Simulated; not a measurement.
# LiSnBr3 (model cell, started as cubic perovskite with Sn in the octahedra): a soft mode frozen in, part 3 of 3

Which phase does LiSnBr3 (model cell, started as cubic perovskite with Sn in the octahedra) fall into along its unstable mode, and how much energy does it gain?

DFT PBEsol, scalar-relativistic, plane waves, PAW; PAW set soft_1.

So far. Step 5 (Energy along the mode, all amplitudes (two of the runs …): The lowest of the steps tried is the last one, at 0.6 Å, 24.4 meV/atom below the parent; the bottom of the well need not coincide with a step. Step 7 (The new phase in its own primitive cell): The largest force component left is 0.22 meV/Å and the pressure is 0.001 GPa, within the tolerances set. The cell now holds 38.58 Å³/atom. The relaxed cell has a = 5.740, c = 5.855 Å (conventional setting).

The structure was built from a prototype and need not be the compound's stable phase.

In doubt: the program warns that the response may not be converged on this k-mesh, which bears on the force constants and all frequencies.

### 8. Modes of the new phase, occupations fixed

A relaxed structure may still be a saddle point, so its zone-centre modes are computed. The response to a homogeneous field gives the Born charges and the dielectric tensor.

Contents of input.yaml:

```yaml
crystal:
  lattice:
    - [5.7396382811, 0.0, 0.0]
    - [0.0, 5.7396382811, 0.0]
    - [0.0, 0.0, 5.8548005626]
  atoms:
    - { symbol: Li, position: [0.0, 0.0, 0.3835088986] }
    - { symbol: Sn, position: [0.5, 0.5, 0.4689200614] }
    - { symbol: Br, position: [0.5, 0.0, 0.4087199525] }
    - { symbol: Br, position: [0.5, 0.5, 0.925741085] }
    - { symbol: Br, position: [0.0, 0.5, 0.4087199525] }
kpoints:
  mp_grid: { grid: [6, 6, 6] }
hamiltonian:
  xc: pbesol
  pseudopotentials: { kind: paw, paw: { folder: soft_1 }, xc_functional: pbe }
scf:
  occupations: { method: fixed }
output:
  eigenvalues: true
phonons:
  method: dfpt
  dielectric: true
  rigid_motions: translations
```

The run is started by

```bash
> dft run input.yaml --threads 4 --pin off --max-ram 16384MiB --backend cpu --events-out ev --progress --plain --runs-dir out
```

Numbers of over 12 decimals in the logs are rounded to 6 here.

The log of the run:

```text
[...]
Crystal: 5 atoms, lattice volume = 192.877 Å³
Basis set: ecut = 420 eV, 3775 PW (Γ), exchange–correlation on 80×80×80 points (8 copies of the dense FFT grid, shifted against one another)
Bands: 24, of which v1, the nominal top of the filled ones, is band 19 counted from 1 (18 counted from 0)
Symmetry: 8 space group operations
k-points: 112 of 216 (irreducible under 1 space group operation, time reversal used)
[...]
SCF iter   1: F=—  HF=-14367.380275 eV  |F-HF|=—  |Δ(HF+E_count)|=         —  Δρ=2.26e-2  dr2=1.47e0  ethr=3.10e-3  ⟨swp⟩=4.8  Hψ=11860  notcnv=0  defer=308
[...]
SCF iter  11: F=-14366.877103 eV  HF=-14366.877103 eV  |F-HF|=1.22e-10  |Δ(HF+E_count)|=  1.33e-10  Δρ=1.25e-7  dr2=6.04e-11  ethr=1.00e-12  ⟨swp⟩=14.8  Hψ=20617  notcnv=0
SCF 1 converged in 11 iterations: F = -14366.877103 eV  dr2 = 6.04e-11
[...]
── the response to a field inside a basis, on 8×8×8 k-points: an SCF that follows is theirs, and a resumed run solves both again ──
Bands: 20, of which v1, the nominal top of the filled ones, is band 19 counted from 1 (18 counted from 0)
k-points: 40
[...]
Eigensolver: Dense (40 Hₖ)
SCF iter   1: F=—  HF=-14366.868484 eV  |F-HF|=—  |Δ(HF+E_count)|=         —  Δρ=1.57e-4  dr2=4.39e-5  ethr=1.00e-1
[...]
SCF iter   4: F=-14366.868480 eV  HF=-14366.868480 eV  |F-HF|=7.17e-9  |Δ(HF+E_count)|=   6.16e-8  Δρ=2.00e-6  dr2=1.46e-8  ethr=7.81e-10
SCF 1 converged in 4 iterations: F = -14366.868480 eV  dr2 = 1.46e-8
[...]
WARN: field response: ε∞ stands inside a basis, on 8×8×8 points; the force constants stand on the 6×6×6 k-mesh, whose period is 8.02 times the interband length at k = (-0.5000, -0.5000, -0.5000), direct gap 0.454 eV, under 14: take them and everything formed from them as unconverged, and compare with a denser kpoints.mp_grid
SCF converged after 11 iterations
Free energy (F): -14366.877103 eV
[...]
Internal energy: -14366.877103 eV  (E = F + TS)
E sigma→0 (E₀):  -14366.877103 eV
Fermi energy:    2.744240 eV
[...]
--- Band table (eV; the first three rows and the last of 112) ---
  k-point 0: bands = [... 15 lower, -0.5157, -0.3833, 0.2366, 0.2366, 4.4277, 6.7025, 6.7025, 7.0906, ... 1 higher]
  k-point 1: bands = [... 15 lower, -0.5329, -0.2573, 0.1832, 0.1832, 4.5558, 6.7495, 6.7495, 6.7782, ... 1 higher]
  k-point 2: bands = [... 15 lower, -0.5667, 0.0766, 0.0766, 0.3298, 4.8530, 5.4500, 6.6256, 6.8436, ... 1 higher]
  k-point 111: bands = [... 15 lower, -0.5739, 0.4571, 0.4571, 2.7442, 3.1978, 3.1978, 3.7321, 5.3868, ... 1 higher]
--- Phonons (Γ-DFPT): 9 representative perturbations + reference, on 112 of 216 k-points (Σ response iterations 27) ---
  k mesh reduced under 1 symmetry operation, with k and −k counted as one. Each operation leaves every solved perturbation unchanged. A smaller set is not considered because the run solves the response to a homogeneous field
  ASR residual: 1.987e-4 → 0.000e0 eV/Å²; symmetrization residual: 2.216e-6 eV/Å²
  ASR residual per site (eV/Å²): 2.14e-5 1.99e-4 6.99e-5 6.31e-5 6.99e-5
[...]
ε∞ (high-frequency dielectric tensor):
        6.903824     0.000000     0.000000
        0.000000     6.903824     0.000000
        0.000000     0.000000     5.501004
  softest optical mode at Γ: -99.41 cm⁻¹; the repairs (sum rule, projections) moved no ω² at Γ by more than (1.46 cm⁻¹)²
  Born effective charges Z* (e; rows j = field, columns β = displacement):
    site 0:
         1.42146   -0.00000    0.00000
        -0.00000    1.42146   -0.00000
         0.00000   -0.00000    0.64652
    site 1:
         4.39607    0.00000    0.00000
         0.00000    4.39607    0.00000
         0.00000    0.00000    4.28439
    site 2:
        -0.90819   -0.00000   -0.00000
        -0.00000   -4.67533   -0.00000
        -0.00000   -0.00000   -0.29125
    site 3:
        -0.23400   -0.00000   -0.00000
        -0.00000   -0.23400   -0.00000
        -0.00000   -0.00000   -4.34841
    site 4:
        -4.67533   -0.00000    0.00000
        -0.00000   -0.90819   -0.00000
         0.00000   -0.00000   -0.29125
  Z* charge neutrality: 6.539e-3 e pre-enforcement
  solved inside a basis spanned on kpoints, on 8×8×8 k-points transformed towards the longest dipole: ε∞ is read to err by 3.2e-2, Z* by 4.2e-2 e (field_mesh: kpoints solves on kpoints); Z* is corrected for what the basis lacks
  optical modes at Γ without the LO–TO term, one row a degenerate level:
      ω (cm⁻¹)  modes    IR ((D/Å)²/amu)
        -99.41      2            12.0402
         25.77      2             0.0022
         34.30      1             0.0491
         37.24      1             0.0000
         63.95      2             2.6449
        104.27      2            19.3886
        109.71      1             2.5436
        125.13      1             7.8727
  optical modes at Γ + LO–TO along q̂ = [1.0000, 0.0000, 0.0000]:
      ω (cm⁻¹)  modes    IR ((D/Å)²/amu)
        -99.41      1             6.0201
        -73.81      1             1.0920
         25.77      1             0.0011
         25.79      1             0.0002
         34.30      1             0.0491
         37.24      1             0.0000
         63.95      1             1.3224
         69.41      1             0.1399
        104.27      1             9.6943
        109.71      1             2.5436
        125.13      1             7.8727
        181.65      1            15.8059
  optical modes at Γ + LO–TO along q̂ = [0.0000, 1.0000, 0.0000]:
      ω (cm⁻¹)  modes    IR ((D/Å)²/amu)
        -99.41      1             6.0201
        -73.81      1             1.0920
[...]
104.27      1             9.6943
        109.71      1             2.5436
        125.13      1             7.8727
        181.65      1            15.8059
  optical modes at Γ + LO–TO along q̂ = [0.0000, 0.0000, 1.0000]:
      ω (cm⁻¹)  modes    IR ((D/Å)²/amu)
        -99.41      2            12.0402
         25.77      2             0.0022
         34.86      1             0.0074
         37.24      1             0.0000
         63.95      2             2.6449
        104.27      2            19.3886
        113.21      1             0.0479
        189.41      1            10.4101
```

Elapsed: 2.2 min, on 4 threads of Arm Neoverse V2, shared host; peak memory 2.3 GiB; 8.5 min of CPU time.

This step gave:

* sum-rule residual before enforcement: 1.99e-4 eV/Å²
* miss of the charge sum rule: 0.006539 e
* estimated error of the dielectric tensor: 0.03153
* estimated error of the Born charges: 0.04220 e
* point group: 4mm
* highest optical mode at the zone centre (no LO-TO term): 125.1 cm⁻¹
* lowest optical zone-centre mode: -99.41 cm⁻¹
* mean high-frequency dielectric constant: 6.436
* largest Born charge (third of the trace): 4.359 e
* top of the zone-centre spectrum with the field: 189.4 cm⁻¹

Without the LO-TO term. Patterns of degenerate modes are one choice out of their space. Modes at Γ, with each element's share of the kinetic energy (negative means imaginary):

```tsv
mode	frequency (cm⁻¹)	symmetry	Li %	Sn %	Br %
1	-99.4	E	80	1	19
2	-99.4	E	80	1	19
3	0.0	acoustic	2	32	66
4	0.0	acoustic	2	32	66
5	0.0	acoustic	2	32	66
6	25.8	E	1	3	96
7	25.8	E	1	3	96
8	34.3	A1	8	26	66
9	37.2	B1	0	0	100
10	64.0	E	17	15	68
11	64.0	E	17	15	68
12	104.3	E	0	49	51
13	104.3	E	0	49	51
14	109.7	A1	88	3	9
15	125.1	A1	2	39	59
```

Displacements in mode 1 (-99.4 cm⁻¹), the largest set to 1:
```
Li1  1.00  0.00  0.00
Sn2  0.02  0.00  0.00
Br3 -0.14  0.00  0.00
Br4 -0.01  0.00  0.00
Br5  0.03  0.00  0.00
```

Displacements in mode 8 (34.3 cm⁻¹), the largest set to 1:
```
Li1  0.00  0.00 -1.00
Sn2  0.00  0.00  0.44
Br3  0.00  0.00 -0.51
Br4  0.00  0.00  0.45
Br5  0.00  0.00 -0.51
```

Optical modes at the zone centre, without and with the macroscopic field of the longitudinal modes; each column is sorted by frequency, so a row need not hold one and the same mode. Modes with and without the field, by row:

```tsv
rank among optical modes	no field (cm⁻¹)	q along (1, 0, 0) (cm⁻¹)	q along (0, 0, 1) (cm⁻¹)
1	-99.4	-99.4	-99.4
2	-99.4	-73.8	-99.4
3	25.8	25.8	25.8
4	25.8	25.8	25.8
5	34.3	34.3	34.9
6	37.2	37.2	37.2
7	64	64	64
8	64	69.4	64
9	104.3	104.3	104.3
10	104.3	109.7	104.3
11	109.7	125.1	113.2
12	125.1	181.7	189.4
```

Born charge (rows field, columns displacement) (e), principal values of the symmetric part by kind of site:

```tsv
atom	atoms with these values	low	middle	high	mean
Li1	1	0.65	1.42	1.42	1.16
Sn2	1	4.28	4.40	4.40	4.36
Br3	2	-4.68	-0.91	-0.29	-1.96
Br4	1	-4.35	-0.23	-0.23	-1.61
```

In full for Sn2:

```
4.40 0.00 0.00
0.00 4.40 0.00
0.00 0.00 4.28
```

High-frequency dielectric tensor:

```
6.90 0.00 0.00
0.00 6.90 0.00
0.00 0.00 5.50
```

Transverse modes; imaginary modes are left out. Infrared lines, with heights relative to the strongest:

```tsv
position (cm⁻¹)	label	relative intensity
26	E	0.0
34	A1	0.3
37	B1	0.0
64	E	14
104	E	100
110	A1	13
125	A1	41
```

Before it was imposed, the acoustic sum rule was missed by 2.0e-4 eV/Å² and the charge sum rule by 0.0065 e. Small misses are needed for a sound result but don't prove that mesh and cutoff are converged. The lowest optical mode is imaginary, 99.4i cm⁻¹, so the energy falls along it.

The log warns of the k mesh: “the force constants stand on the 6×6×6 k-mesh, whose period is 8.02 times the interband length at k = (-0.5000, -0.5000, -0.5000), direct gap 0.454 eV, under 14: take them and everything formed from them as unconverged”.

### 9. Outcome

| Property | Result |
| --- | --- |
| unstable mode of the parent | q = (0, 0, 0), 163i cm⁻¹ |
| depth at the lowest point sampled | 24.4 meV/atom |
| largest atomic shift at that point | 0.6 Å |
| space group reached (within 0.01 Å) | P4mm |
| energy gained over the parent (first relaxation, on the mesh of the frozen mode) | 158 meV/atom |
| volume per atom, phase reached | 38.6 Å³ |
| gap on the k-mesh, phase reached | 0.454 eV |
| lowest optical zone-centre mode, phase reached | -99.4 cm⁻¹ |
| highest optical mode at the zone centre (no LO-TO term), phase reached | 125 cm⁻¹ |

What this shows: Along this mode the structure falls into P4mm, 158 meV/atom below the parent. At the parent's cell the well is 24.45 meV/atom deep on the steps tried, with its lowest point at a shift of 0.6 Å. That is the last step tried, so the steps alone don't bracket the bottom of the well. Relaxing atoms and cell changes the gain by +133.23 meV/atom against the lowest step (energies at zero smearing). Most of the total comes from this relaxation. The new phase still has an imaginary mode at the zone centre of its cell, so it is a saddle point on the way to a lower structure. Of the 6 patterns followed to their end from this parent, this one ends 81.4 meV/atom above the lowest, Imma. Each path keeps the symmetry of its pattern, so a lower phase may lie along a pattern not tried. With the field response the log warns that the k mesh is coarse for the force constants too, so the frequencies may not be converged. In at least one run the field response is not settled by the k meshes in reach, so its dielectric tensor, Born charges and longitudinal modes are rough. Spin-orbit coupling is left out, which can matter for the heavy elements here. The PAW files were made for PBE and serve the other functionals too. The starting cell was built on a prototype and not taken from a measurement, so the phase need not exist.

[Logs are printed without paths, hosts, clocks, repeated set-up lines and the standing remarks that a program may print on its own settings, such as how far it seeks lower states.]

[Hosts, paths, dates, database ids (printed as entryN), source tags and the programs' standing remarks are cut or masked in the printed files.]
